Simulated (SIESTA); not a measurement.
Band structure of LiMg3O4 (P1, 8 atoms in the cell).

```
CELL_PARAMETERS angstrom
      4.22941     0.00000     0.00000
      0.00000     4.22941     0.00000
      0.00000     0.00000     4.22941
ATOMIC_POSITIONS crystal
  Li 0.00254 0.00228 0.00488
  Mg 0.00107 0.50297 0.51047
  Mg 0.48765 0.99157 0.49915
  Mg 0.49773 0.49890 0.99297
  O  0.51057 0.99473 0.00000
  O  0.99978 0.50019 0.99111
  O  0.50551 0.50835 0.50004
  O  0.99514 0.00101 0.50136
```

Computed with GGA PBEsol, numerical atomic orbitals TZP, PseudoDojo PBEsol standard norm-conserving potentials (rewritten from UPF to PSML) (SIESTA).

Settings: XC.functional = GGA; XC.authors = PBEsol; potentials = PseudoDojo PBEsol standard; PAO.BasisSize = TZP; PAO.EnergyShift = 0.005 Ry; MeshCutoff = 350 Ry; kgrid.MonkhorstPack = 4 4 4; OccupationFunction = MP; OccupationMPOrder = 0; ElectronicTemperature = 2320.9 K; PAO.Polarization.NonPerturbative = true; MaxSCFIterations = 150; SCF.Mixer.Method = Pulay; SCF.Mixer.Weight = 0.1.

The starting cell comes from a database of computed structures (which also holds hypothetical and non-ambient phases and stackings), without a prior relaxation at this level. Its atoms were displaced at random from the sites of space group no. 221. Values carry the incompleteness of an atom-centred basis.

Levels in eV from the Fermi level, bands 25 to 30:
```tsv
point	25	26	27	28	29	30
Γ	-1.16	-1.16	0.14	0.15	0.15	5.04
X	-0.97	-0.70	-0.70	-0.43	-0.42	7.97
M	-1.45	-0.62	-0.60	-0.50	0.12	9.23
R	-0.51	-0.51	-0.50	0.12	0.13	8.10
```

Bands cross the Fermi level along this path, so the cell is metallic at this level.

Higher empty bands are left out: an atom-centred basis made for the valence describes them poorly.
